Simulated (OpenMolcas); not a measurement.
System: [CuBr3]-, a model complex in vacuum: trigonal planar, Cu–Br 2.35 Å; shape imposed, not necessarily the one it adopts.

```xyz
4

Cu     0.0000     0.0000     0.0000
Br     2.3540     0.0000     0.0000
Br    -1.1770     2.0386     0.0000
Br    -1.1770    -2.0386     0.0000
```

Total charge -1.

**Question.** Write the OpenMolcas input for a CASSCF on the 3d orbitals of Cu, averaged over all states of the highest spin that this space holds, in ANO-RCC-VDZP on Cu and ANO-RCC-VDZ on Br with RICD, no symmetry, and integrals for a later spin-orbit step. Starting orbitals come from a file.

**Answer.** Cu2+ has 9 active electrons in 5 orbitals; the highest spin is the doublet, with 5 states.

```
&GATEWAY
Coord
4
Angstrom
Cu     0.000000     0.000000     0.000000
Br     2.354000     0.000000     0.000000
Br    -1.177000     2.038620     0.000000
Br    -1.177000    -2.038620     0.000000
Basis = Cu.ANO-RCC-VDZP, Br.ANO-RCC-VDZ
Group = NoSym
NoMove
RICD
AMFI
AngMom = 0.0 0.0 0.0
&SEWARD
* start.h5: active orbitals start as Cu1 3d, inactive ones as the lowest guess orbitals orthogonal to them
&RASSCF
FileOrb = start.h5
Spin = 2
NActEl = 9 0 0
Inactive = 63
RAS2 = 5
CIRoot = 5 5 1
Iter = 200 100
OrbListing = nothing
PrWf = 0.1
```

This input converged in 14 iterations.
